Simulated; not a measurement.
# Se on Pt(111): change of the work function

How does Se on the fcc site change the work function of Pt(111) as the layer fills?

Main program and level: unnamed code; plane-wave DFT, PBE, built-in PAW.

Report form: the programs' logs are mostly left out.

### Step 1. Starting point

The cell holds 4 atoms: 4 Pt. Cell: a = 2.772 Å, b = 2.772 Å, c = 24.790 Å, α = 90.0°, β = 90.0°, γ = 60.0°. Vacuum lies along c.

### Step 2. The clean slab

The bare slab comes first, as the zero from which every change is counted. The two lowest layers are held at bulk places and the upper ones relax. The dipole correction removes the false field that a one-sided slab makes across the periodic vacuum, so each face gets a flat vacuum level of its own.

The input, input.yaml:

```yaml
crystal:
  lattice:
    - [2.7718585823, 0.0, 0.0]
    - [1.3859292911, 2.4004999479, 0.0]
    - [0.0, 0.0, 24.7896391657]
  atoms:
    - { symbol: Pt, position: [0.0, 0.0, 0.3630549013] }
    - { symbol: Pt, position: [0.3333333333, 0.3333333333, 0.4543516338] }
    - { symbol: Pt, position: [0.6666666667, 0.6666666667, 0.5456483662] }
    - { symbol: Pt, position: [0.0, 0.0, 0.6369450987] }
kpoints:
  mp_grid: { grid: [12, 12, 1] }
hamiltonian:
  xc: pbe
scf:
  occupations: { method: fermi_dirac, width: 0.1 }
  convergence: { dr2_threshold: 1.0e-08 }
efield:
  axis: 3
  dipole_correction: true
  ramp_position: 0.97
  ramp_width: 0.06
relax:
  f_tol: 0.02
  max_steps: 60
  constraints: [{ sites: [0, 1] }]
output:
  write_potential: true
  write_density: true
  volumetric_format: npy
```

Started as:

```sh
dft run input.yaml --threads 4 --pin off --max-ram 6144MiB --backend cpu --events-out ev --progress --plain --runs-dir out
```

Elapsed: 14 s, on 4 threads of Arm Neoverse V2, shared host; peak memory 0.49 GiB; 52 s of CPU time.

Step by step:

| step | energy less that of the first step (eV) | largest force component (eV/Å) |
| --- | --- | --- |
| 1 | 0.0000 | 0.4882 |
| 2 | -0.0114 | 0.3306 |
| 3 | -0.0224 | 0.0711 |
| 4 | -0.0228 | 0.0003 |

Forces are held to the 6 operations that the run works with; a distortion that breaks them can't arise in this run.

The atoms that moved most (Å):

| atom | dx | dy | dz | length |
| --- | --- | --- | --- | --- |
| Pt4 | 0.000 | 0.000 | 0.116 | 0.116 |
| Pt3 | 0.000 | 0.000 | 0.044 | 0.044 |

The relaxed structure:

```xyz
4
Lattice="2.7719 0.0000 0.0000 1.3859 2.4005 0.0000 0.0000 0.0000 24.7896" Properties=species:S:1:pos:R:3
Pt    0.0000    0.0000    9.0000
Pt    1.3859    0.8002   11.2632
Pt    2.7719    1.6003   13.5700
Pt    0.0000    0.0000   15.9055
```

Numbers from this step:

- energy at zero smearing: -50090.8990 eV
- work function, upper face: 5.703 eV
- work function, lower face: 5.672 eV
- dipole along the normal: -0.001156 e·Å
- step between the vacuum levels: 0.03143 eV

Running mean over 2.263 Å of the planar mean; the ramp of the sawtooth is left out. Electron's electrostatic potential energy less the Fermi level against z:

| z (Å) | electron's electrostatic potential energy less the Fermi level (eV) |
| --- | --- |
| 3.5 | 5.67 |
| 4.0 | 5.67 |
| 4.5 | 5.67 |
| 5.0 | 5.67 |
| 5.5 | 5.66 |
| 6.0 | 5.61 |
| 6.5 | 5.42 |
| 7.0 | 4.60 |
| 7.5 | 1.20 |
| 8.0 | -4.97 |
| 8.5 | -9.97 |
| 9.0 | -11.6 |
| 9.5 | -11.9 |
| 10.0 | -12.1 |
| 10.5 | -12.1 |
| 11.0 | -12.2 |
| 11.5 | -12.1 |
| 12.0 | -11.8 |
| 12.5 | -11.7 |
| 13.0 | -11.9 |
| 13.5 | -12.1 |
| 14.0 | -11.8 |
| 14.5 | -11.2 |
| 15.0 | -11.2 |
| 15.5 | -11.5 |
| 16.0 | -11.3 |
| 16.5 | -9.22 |
| 17.0 | -3.69 |
| 17.5 | 2.21 |
| 18.0 | 4.90 |
| 18.5 | 5.51 |
| 19.0 | 5.66 |
| 19.5 | 5.69 |
| 20.0 | 5.70 |
| 20.5 | 5.70 |
| 21.0 | 5.70 |
| 21.5 | 5.70 |

The relaxation took 4 steps and lowered the energy by 0.023 eV; the largest force on the free atoms ends at 3.5e-4 eV/Å.

The work function of the upper face is 5.70 eV.

### Step 3. The covered slab, k-mesh 6×6×1, coverage 0.25 ML

System of this step: Se/Pt(111). The cell holds 17 atoms: 16 Pt and 1 Se. Its edges and angles: a = 5.544 Å, b = 5.544 Å, c = 27.001 Å, α = 90.0°, β = 90.0°, γ = 60.0°. Vacuum lies along c.

The clean slab as it ended is repeated in the plane and the adsorbate is set on one face; the cell's size fixes the coverage, and the k-mesh shrinks with it to keep the sampling density about even. Adsorbate and upper layers relax, since the dipole depends on the height.

The input, input.yaml:

```yaml
crystal:
  lattice:
    - [5.5437171645, 1.0e-10, 0.0]
    - [2.7718585822, 4.8009998959, 0.0]
    - [0.0, 0.0, 27.0011193175]
  atoms:
    - { symbol: Pt, position: [0.0, 0.0, 0.3333195152] }
    - { symbol: Pt, position: [0.1666666667, 0.1666666667, 0.4171387461] }
    - { symbol: Pt, position: [0.3333333333, 0.3333333333, 0.5025707419] }
    - { symbol: Pt, position: [0.0, 0.0, 0.5890679313] }
    - { symbol: Pt, position: [0.0, 0.5, 0.3333195152] }
    - { symbol: Pt, position: [0.1666666667, 0.6666666667, 0.4171387461] }
    - { symbol: Pt, position: [0.3333333333, 0.8333333333, 0.5025707419] }
    - { symbol: Pt, position: [0.0, 0.5, 0.5890679313] }
    - { symbol: Pt, position: [0.5, 0.0, 0.3333195152] }
    - { symbol: Pt, position: [0.6666666667, 0.1666666667, 0.4171387461] }
    - { symbol: Pt, position: [0.8333333333, 0.3333333333, 0.5025707419] }
    - { symbol: Pt, position: [0.5, 0.0, 0.5890679313] }
    - { symbol: Pt, position: [0.5, 0.5, 0.3333195152] }
    - { symbol: Pt, position: [0.6666666667, 0.6666666667, 0.4171387461] }
    - { symbol: Pt, position: [0.8333333333, 0.8333333333, 0.5025707419] }
    - { symbol: Pt, position: [0.5, 0.5, 0.5890679313] }
    - { symbol: Se, position: [0.1666666667, 0.1666666667, 0.6666804848] }
kpoints:
  mp_grid: { grid: [6, 6, 1] }
hamiltonian:
  xc: pbe
scf:
  occupations: { method: fermi_dirac, width: 0.1 }
  convergence: { dr2_threshold: 1.0e-08 }
efield:
  axis: 3
  dipole_correction: true
  ramp_position: 0.97
  ramp_width: 0.06
relax:
  f_tol: 0.02
  max_steps: 60
  constraints: [{ sites: [0, 1, 4, 5, 8, 9, 12, 13] }]
output:
  dos: { projected: true, e_range: [-8, 4] }
  write_potential: true
  write_density: true
  volumetric_format: npy
  elf: true
```

It took 2.1 min on 4 threads; peak memory 3.1 GiB.

Step by step:

| step | energy less that of the first step (eV) | largest force component (eV/Å) |
| --- | --- | --- |
| 1 | 0.0000 | 2.4621 |
| 2 | -0.4981 | 0.8250 |
| 3 | -0.5386 | 0.2455 |
| 4 | -0.5422 | 0.0348 |
| 5 | -0.5426 | 0.0092 |

The run keeps the 6 symmetry operations that it works with, so distortions that break them were not tested.

The atoms that moved most (Å):

| atom | dx | dy | dz | length |
| --- | --- | --- | --- | --- |
| Se17 | 0.000 | 0.000 | -0.254 | 0.254 |
| Pt15 | 0.000 | 0.000 | 0.103 | 0.103 |
| Pt4 | -0.043 | -0.025 | 0.078 | 0.093 |
| Pt12 | 0.043 | -0.025 | 0.078 | 0.093 |
| Pt8 | 0.000 | 0.050 | 0.078 | 0.093 |
| Pt16 | 0.000 | 0.000 | -0.048 | 0.048 |
| Pt11 | 0.003 | -0.002 | -0.003 | 0.005 |
| Pt3 | -0.003 | -0.002 | -0.003 | 0.005 |

The relaxed structure:

```
Pt Se
1.0
     5.54372    0.00000    0.00000
     2.77186    4.80100    0.00000
     0.00000    0.00000   27.00112
Pt Se
16 1
Direct
  0.00000 0.00000 0.33332
  0.16667 0.16667 0.41714
  0.33292 0.33292 0.50246
  0.99479 0.99479 0.59198
  0.00000 0.50000 0.33332
  0.16667 0.66667 0.41714
  0.33292 0.83417 0.50246
  0.99479 0.51042 0.59198
  0.50000 0.00000 0.33332
  0.66667 0.16667 0.41714
  0.83417 0.33292 0.50246
  0.51042 0.99479 0.59198
  0.50000 0.50000 0.33332
  0.66667 0.66667 0.41714
  0.83333 0.83333 0.50639
  0.50000 0.50000 0.58728
  0.16667 0.16667 0.65726
```

This step gave:

```
energy at zero smearing        : -205834.3651 eV
work function, upper face      : 4.602 eV
work function, lower face      : 5.691 eV
dipole along the normal        : 0.1601 e·Å
step between the vacuum levels : -1.089 eV
```

Running mean over 2.263 Å of the planar mean; the ramp of the sawtooth is left out. Electron's electrostatic potential energy less the Fermi level against z:

z (Å), electron's electrostatic potential energy less the Fermi level (eV) and a bar from the least value:
```
      3.5        5.7 ##############################
      4.0        5.7 ##############################
      4.5        5.7 ##############################
      5.0        5.7 ##############################
      5.5        5.7 ##############################
      6.0        5.6 ##############################
      6.5        5.4 ##############################
      7.0        4.6 ############################
      7.5        1.2 ######################
      8.0       -5.0 ############
      8.5       -9.9 ####
      9.0      -11.6 #
      9.5      -11.9 
     10.0      -12.0 
     10.5      -12.1 
     11.0      -12.2 
     11.5      -12.1 
     12.0      -11.6 #
     12.5      -11.4 #
     13.0      -11.7 #
     13.5      -12.1 
     14.0      -11.8 #
     14.5      -11.1 ##
     15.0      -11.1 ##
     15.5      -11.8 #
     16.0      -12.1 
     16.5      -11.0 ##
     17.0       -6.6 #########
     17.5       -1.2 ##################
     18.0        1.7 #######################
     18.5        2.8 #########################
     19.0        3.5 ##########################
     19.5        4.2 ###########################
     20.0        4.5 ############################
     20.5        4.6 ############################
     21.0        4.6 ############################
     21.5        4.6 ############################
     22.0        4.6 ############################
     22.5        4.6 ############################
     23.0        4.6 ############################
     23.5        4.6 ############################
```

The density of states has structure finer than the step of the table below, so its rows give means over 0.25 eV, whole bins alone (the curve runs from -8 to 1.98 eV). Peaks (eV: height): -6.950: 51.5, -4.600: 58.2, -3.820: 47.6, -3.220: 52.7, -3.130: 46.5, -2.380: 51.3, -0.450: 63.2.

The density of states by energy, zero at the Fermi level; means over each step:

| energy (eV) | density of states (states/eV a cell) |
| --- | --- |
| -7.75 | 2.18 |
| -7.50 | 2.84 |
| -7.25 | 3.12 |
| -7.00 | 10.8 |
| -6.75 | 5.78 |
| -6.50 | 14.4 |
| -6.25 | 17.4 |
| -6.00 | 19.1 |
| -5.75 | 23.6 |
| -5.50 | 20.3 |
| -5.25 | 19.8 |
| -5.00 | 18.6 |
| -4.75 | 18.2 |
| -4.50 | 26.3 |
| -4.25 | 23.2 |
| -4.00 | 24.1 |
| -3.75 | 29.7 |
| -3.50 | 27.9 |
| -3.25 | 35.1 |
| -3.00 | 33.4 |
| -2.75 | 21.1 |
| -2.50 | 21.2 |
| -2.25 | 24.0 |
| -2.00 | 23.7 |
| -1.75 | 23.5 |
| -1.50 | 24.5 |
| -1.25 | 26.6 |
| -1.00 | 24.2 |
| -0.75 | 21.6 |
| -0.50 | 27.8 |
| -0.25 | 28.1 |
| 0.00 | 27.4 |
| 0.25 | 19.7 |
| 0.50 | 11.2 |
| 0.75 | 5.47 |
| 1.00 | 5.10 |
| 1.25 | 3.81 |
| 1.50 | 4.74 |
| 1.75 | 5.83 |

Projected DOS per atom over height of the atomic layer and energy from the Fermi level. Layers: Pt4 Pt4 Pt4 Pt4 Se from below.

Ten even steps from '_' (0.09 states/eV) to '@' (2.48 states/eV), each cell a mean:
```
________..
________..
..______..
::::::--==
##%%**==::
##++++==__
**++==++..
##==++**..
**--++++..
**====**..
##====++..
@@######..
++******..
--++**++--
====++++==
--==--**--
==**++--::
--**++==::
..====--..
__......__
__________
__________
```
Columns: height of the atomic layer (Å) from 9 to 17.7 (not evenly spaced); rows upwards: energy from the Fermi level (eV) from -7.96 to 1.95.

Valence density in the ca plane at fractional y = 0.167, with atoms of Pt and Se within 0.2 Å of it. It is the smooth field of the valence electrons, not physical close to the nuclei.

Ten steps, logarithmic in the rise over the least value, from '0' (0 e/Å³) to '9' (26 e/Å³), each cell a mean:
```
44321122111244321124432111100000000000000000
44311122111234321124431100000000000000000000
33211344321223211123321000000000000000000000
21112567631112111112211000000000000000000000
11113678742111110111110000000000000000000000
11113577641111110111110000000000000000000000
22212456421122211112221000000000000000000000
43211223211234321123331000000000000000000000
44321111111244421134432110000000000000000000
33211233211234321123322222100000000000000000
22212456521122211112222355310000000000000000
11113577642111110011122598521000000000000000
11113678742111110011123699621000000000000000
22112567631112111111122477420000000000000000
33211244321223211122322233210000000000000000
```
Columns run along c (16.0 Å, from fractional 0.33 to 0.92 of the cell), rows up along a (5.5 Å). Atoms in or near the plane, at fractional coordinates: Pt at (0.42, 0.17), Pt at (0.42, 0.67), Se at (0.66, 0.17).

ELF in the ca plane at fractional y = 0.167, with atoms of Pt and Se within 0.2 Å of it. It is the smooth field of the valence electrons, not physical close to the nuclei.

Ten even steps from '0' (0.00) to '9' (0.87), each cell a mean:
```
44322233222344432234433567765310000000000000
44322233222344432234443333332100000000000000
33322345432333322233333211000000000000000000
32223577632223221223332110000000000000000000
32223677742222211123332100000000000000000000
32223677642222221123332110000000000000000000
33223466532223322223332210000000000000000000
44322233322344322234443222211000000000000000
44422233222345432234443455553200000000000000
44322233322344322233334678886420000000000000
33223466532233322222235778998631000000000000
32223677642222221122246635999741000000000000
32223677742222211122246524899741000000000000
32223577642222221122236767999731000000000000
33322344432233322223335788997520000000000000
```
Columns run along c (16.0 Å, from fractional 0.33 to 0.92 of the cell), rows up along a (5.5 Å). Atoms in or near the plane, at fractional coordinates: Pt at (0.42, 0.17), Pt at (0.42, 0.67), Se at (0.66, 0.17).

Electrostatic potential energy in the ca plane at fractional y = 0.167, with atoms of Pt and Se within 0.2 Å of it. With pseudopotentials it is smooth inside the atoms' cores, unlike the true potential.

Ten even steps from '0' (-47 eV) to '9' (10 eV), each cell a mean:
```
44689988899853579874468888999999999999999999
44689988899853579874468999999999999999999999
67888743689876789987689999999999999999999999
88997200168988899998899999999999999999999999
99996000048999999999999999999999999999999999
99997100048999999999999999999999999999999999
77898511379887899987789999999999999999999999
55789877899865689875578999999999999999999999
33689988999743579874468999999999999999999999
55789876789864689986678877899999999999999999
88898511378887899998887555689999999999999999
99997100048999999999986577579999999999999999
99996000048999999999986677679999999999999999
88897200168988899998887566579999999999999999
66888744689876789987778766799999999999999999
```
Columns run along c (16.0 Å, from fractional 0.33 to 0.92 of the cell; values clipped at the 3rd and 97th percentile), rows up along a (5.5 Å). Atoms in or near the plane, at fractional coordinates: Pt at (0.42, 0.17), Pt at (0.42, 0.67), Se at (0.66, 0.17).

The relaxation took 5 steps and lowered the energy by 0.54 eV; the largest force on the free atoms ends at 0.0092 eV/Å.

By hand: a sheet of dipoles makes a step −p/(ε₀A) in the electron's potential. With e/ε₀ = 180.95 V·Å, p = 0.1601 e·Å and A = 26.62 Å², that is −180.95 × (0.1601) / 26.62 = -1.089 eV, and the two vacuum levels of the run differ by -1.089 eV.

The covered face has 4.60 eV, -1.10 eV against the clean one; the bare back face has moved by +0.02 eV, a measure of how thin the slab is.

### Step 4. The covered slab, k-mesh 12×12×1, coverage 1 ML

System of this step: Se/Pt(111). The cell holds 5 atoms: 4 Pt and 1 Se. Its edges and angles: a = 2.772 Å, b = 2.772 Å, c = 27.001 Å, α = 90.0°, β = 90.0°, γ = 60.0°. Vacuum lies along c.

Another coverage, to see how the dipoles act on each other as their distance changes.

input.yaml, the sections that differ from step 3:

```yaml
crystal:
  lattice:
    - [2.7718585823, 0.0, 0.0]
    - [1.3859292911, 2.4004999479, 0.0]
    - [0.0, 0.0, 27.0011193175]
  atoms:
    - { symbol: Pt, position: [0.0, 0.0, 0.3333195152] }
    - { symbol: Pt, position: [0.3333333333, 0.3333333333, 0.4171387461] }
    - { symbol: Pt, position: [0.6666666667, 0.6666666667, 0.5025707419] }
    - { symbol: Pt, position: [0.0, 0.0, 0.5890679313] }
    - { symbol: Se, position: [0.3333333333, 0.3333333333, 0.6666804848] }
kpoints:
  mp_grid: { grid: [12, 12, 1] }
relax:
  f_tol: 0.02
  max_steps: 60
  constraints: [{ sites: [0, 1] }]
output:
  write_potential: true
  write_density: true
  volumetric_format: npy
# hamiltonian, scf, efield: as in step 3
```

The job ended after 14 s (4 threads; peak memory 0.57 GiB).

Relaxation path:

| step | energy less that of the first step (eV) | largest force component (eV/Å) |
| --- | --- | --- |
| 1 | 0.0000 | 0.4642 |
| 2 | -0.0191 | 0.2804 |
| 3 | -0.0259 | 0.0282 |
| 4 | -0.0260 | 0.0039 |

Forces are held to the 6 operations that the run works with; a distortion that breaks them can't arise in this run.

The atoms that moved most (Å):

| atom | dx | dy | dz | length |
| --- | --- | --- | --- | --- |
| Se5 | 0.000 | 0.000 | 0.151 | 0.151 |
| Pt4 | 0.000 | 0.000 | 0.052 | 0.052 |
| Pt3 | 0.000 | 0.000 | 0.017 | 0.017 |

The relaxed structure:

```
Pt Se
1.0
     2.77186    0.00000    0.00000
     1.38593    2.40050    0.00000
     0.00000    0.00000   27.00112
Pt Se
4 1
Direct
  0.00000 0.00000 0.33332
  0.33333 0.33333 0.41714
  0.66667 0.66667 0.50320
  0.00000 0.00000 0.59099
  0.33333 0.33333 0.67226
```

Numbers from this step:

| Quantity | Value |
| --- | --- |
| energy at zero smearing | -55559.7267 eV |
| work function, upper face | 3.879 eV |
| work function, lower face | 5.701 eV |
| dipole along the normal | 0.06698 e·Å |
| step between the vacuum levels | -1.822 eV |

Running mean over 2.263 Å of the planar mean; the ramp of the sawtooth is left out. Table of electron's electrostatic potential energy less the Fermi level by z:

| z (Å) | electron's electrostatic potential energy less the Fermi level (eV) |
| --- | --- |
| 3.5 | 5.70 |
| 4.0 | 5.70 |
| 4.5 | 5.70 |
| 5.0 | 5.70 |
| 5.5 | 5.68 |
| 6.0 | 5.64 |
| 6.5 | 5.45 |
| 7.0 | 4.62 |
| 7.5 | 1.23 |
| 8.0 | -4.96 |
| 8.5 | -9.94 |
| 9.0 | -11.6 |
| 9.5 | -11.9 |
| 10.0 | -12.0 |
| 10.5 | -12.1 |
| 11.0 | -12.1 |
| 11.5 | -12.1 |
| 12.0 | -11.7 |
| 12.5 | -11.5 |
| 13.0 | -11.8 |
| 13.5 | -12.1 |
| 14.0 | -11.8 |
| 14.5 | -11.1 |
| 15.0 | -11.1 |
| 15.5 | -11.9 |
| 16.0 | -12.5 |
| 16.5 | -12.7 |
| 17.0 | -10.6 |
| 17.5 | -7.61 |
| 18.0 | -6.40 |
| 18.5 | -5.43 |
| 19.0 | -2.98 |
| 19.5 | -0.0347 |
| 20.0 | 2.52 |
| 20.5 | 3.58 |
| 21.0 | 3.81 |
| 21.5 | 3.86 |
| 22.0 | 3.88 |
| 22.5 | 3.88 |
| 23.0 | 3.88 |
| 23.5 | 3.88 |

The relaxation took 4 steps and lowered the energy by 0.026 eV; the largest force on the free atoms ends at 0.0039 eV/Å.

The covered face has 3.88 eV, -1.82 eV against the clean one; the bare back face has moved by +0.03 eV, a measure of how thin the slab is.

### Step 5. Work function against coverage

This step: plane-wave DFT, PBE, built-in PAW; work function against coverage.

The runs are now put side by side.

Numbers from this step:

- work function of the clean face: 5.703 eV
- largest change of the work function: -1.824 eV

Work function of the covered face against coverage:

| coverage (adsorbates/nm²) | work function of the covered face (eV) |
| --- | --- |
| 0.00 | 5.70 |
| 3.76 | 4.60 |
| 15.03 | 3.88 |

The dipole per adsorbate comes from the change of the cell's dipole. Coverage, by row:

| coverage (1/nm²) | coverage (ML) | work function (eV) | change (eV) | dipole per adsorbate, positive end outwards (debye) | mean height of the added atoms over the highest substrate atom (Å) |
| --- | --- | --- | --- | --- | --- |
| 3.757 | 0.25 | 4.602 | -1.101 | 0.791 | 1.763 |
| 15.03 | 1 | 3.879 | -1.824 | 0.327 | 2.194 |

### Step 6. Summary of results

```yaml
work_function_of_the_clean_face: 5.70 eV
work_function_at_0p25_ml: 4.60 eV
work_function_at_1_ml: 3.88 eV
dipole_per_adsorbate_at_0p25_ml_positive_end_outwards: 0.79 D
```

What this shows: Se lowers the work function of Pt(111) at the lowest coverage, by 1.10 eV: the adsorbate layer has its positive end outwards. An electronegative adsorbate that lowers the work function shows that charge transfer alone doesn't fix the sign: the pushed-back electron tail of the metal and the adsorbate's own polarisation count too. At the highest coverage the adsorbates are pressed to about 2.8 Å, closer than unbonded atoms of this kind usually come, so a real layer may not reach it. The slab has 4 layers, at the tabulated experimental lattice constant, one starting site was run, and quantum-size effects of a slab this thin can reach one or two tenths of an eV.

[Logs are printed without paths, hosts, clocks, repeated set-up lines and the standing remarks that a program may print on its own settings, such as how far it seeks lower states.]

[Hosts, paths, dates, database ids (printed as entryN), source tags and the programs' standing remarks are cut or masked in the printed files.]

[Maps of the electrostatic potential energy from the program leave out the sawtooth potential of an applied field or a dipole correction, so their vacuum need not be flat; planar profiles and work functions include it.]
